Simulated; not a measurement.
A user runs the unnamed code on a (100) slab of Fe (cut from a parent of space group no. 229; 6 atoms in the cell) and asks whether the run is sound. The aim is a self-consistent single point with DFT, PBE, plane waves, default PAW files.

Cell that was meant: a = 2.9120 Å, b = 2.9120 Å, c = 17.1576 Å, α = 90.00°, β = 90.00°, γ = 90.00°.

Part of the input:

```yaml
# Fe
crystal:
  lattice:
    - [1.540963, 0.000000, 0.000000]
    - [0.000000, 1.540963, 0.000000]
    - [0.000000, 0.000000, 9.079411]
  atoms:
    - { symbol: Fe, position: [0.000000, 0.000000, 0.374848], spin: 4.0 }
    - { symbol: Fe, position: [0.500000, 0.500000, 0.291416], spin: 4.0 }
```

Output (repeated stretches shortened):

```
   [... lines left out ...]
Symmetry: 16 space group operations
Space group: P4/nmm (ITA 129), of the structure as read, at distance tolerance 2.8e-5 Å
Magnetic group: BNS 129.411 (UNI 1071), of the structure as read, at distance tolerance 2.8e-5 Å
k-points: 10 of 49
Initial density: superposition of atomic densities (chi_scale 0.1, normalization cell)
Starting moments: Σ|m| = 24 μB on 6 of 6 sites
Initial wavefunctions: pseudopotential atomic-orbital guess
Eigensolver: davidson
Functional: x = pbe(κ = 0.804, μ = 0.2195149727645171), c = pbe(β = 0.06672455060314922)
SCF iter   1: F=—  HF=-25548.354736 eV  |F-HF|=—  |Δ(HF+E_count)|=         —  Δρ=1.47e0 (↑8.12e-1 ↓1.47e0)  dr2=7.02e2  dr2_m=1.52e2  M=0.866 μB ∫|m|=0.867 μB  β_m=0.30  ethr=3.10e-3  ⟨swp⟩=31.4  Hψ=24607  notcnv=0  defer=52
Mixer restart at iter 1: flushing history
all-band conjugate gradients solve this SCF's bands
preconditioner: auto → none
   [... lines left out ...]
SCF iter  26: F=—  HF=-26412.397612 eV  |F-HF|=—  |Δ(HF+E_count)|=   1.38e-7  S|Δr|=    0.00e0  Δρ=9.07e-6 (↑8.95e-6 ↓9.07e-6)  dr2=2.45e-7  dr2_m=3.24e-11  M=0.000 μB ∫|m|=0.000 μB  β_m=0.59  ethr=1.03e-9  ⟨swp⟩=4.6  Hψ=3321  notcnv=0  defer=202
SCF iter  27: F=-26412.397612 eV  HF=-26412.397612 eV  |F-HF|=3.57e-10  |Δ(HF+E_count)|=   7.77e-9  S|Δr|=    0.00e0  Δρ=1.47e-6 (↑1.33e-6 ↓1.47e-6)  dr2=9.89e-10  dr2_m=7.18e-12  M=0.000 μB ∫|m|=0.000 μB  ethr=1.04e-10  ⟨swp⟩=63.1  Hψ=30362  notcnv=0
SCF 1 converged in 27 iterations: F = -26412.397612 eV  dr2 = 9.89e-10
WARN: the starting moments were not kept: the SCF closed with an absolute magnetisation of 3.7e-6 μB, where they sum to 24 μB in size (6 sites) …
   [... lines left out ...]
Absolute magnetization: 0.0000 μB (∫|ρ↑−ρ↓|, with the PAW one-centre terms)
Free energy (F): -26412.397612 eV
Fermi energy:    59.807487 eV
   [... lines left out ...]
  atom   6  Fe    -0.00000000     0.00000000    14.59143252
--- Stress (GPa, compression-positive) ---
     5810.430978      -0.000000      -0.000000
       -0.000000    5810.430978       0.000000
       -0.000000      -0.000000    5013.161041
  P = ⅓ Tr σ = 5544.6743 GPa (55446.743 kbar)
  The stress holds the Pulay correction. Without it, at fixed plane waves, as pw.x and ABINIT print it: P = 5200.8538 GPa
```

**Question.** Can these results be used? Check the input.

**Answer.** The run is not sound. The fault is this: lattice multiplied by the bohr radius once too often. Bohr and ångström differ by a factor of 1.89; the cell that the program reads is then far too large or far too small. To fix it, give the lengths in the unit that the key or card expects. The run converged in 27 iterations without an error; against the sound input the free energy rises by 78.0 eV/atom, the largest force goes from 0.565 to 168.7 eV/Å and the size of the net moment goes from 2.77 to 0.00 μB/atom.

The sound input it was made from differs as follows (other fixes are possible):
```diff
-    - [1.540963, 0.000000, 0.000000]
-    - [0.000000, 1.540963, 0.000000]
-    - [0.000000, 0.000000, 9.079411]
+    - [2.911998, 0.000000, 0.000000]
+    - [0.000000, 2.911998, 0.000000]
+    - [0.000000, 0.000000, 17.157600]
```

With that input, the run converged in 18 iterations: free energy E − TS (on the zero of these files) -26880.1101 eV; Fermi level (on the code's own zero) 6.90 eV; pressure averaged over the cell with its vacuum -4.41 GPa; largest force (vector length) 0.565 eV/Å; size of the cell's spin moment 16.60 μB (DFT, PBE, plane waves, default PAW files).

On the sound input: the starting cell comes from a database of computed structures (which also holds hypothetical and non-ambient phases and stackings), without a prior relaxation at this level. The slab is cut from that crystal, and its faces are unrelaxed. Its lattice was rescaled in the plane by a random factor within 2.5 % of one. The magnetic order is the one reached from the typed start; others were not searched systematically.

These are the values that this program gave, and no reference: magnetic slabs can end in a higher state.
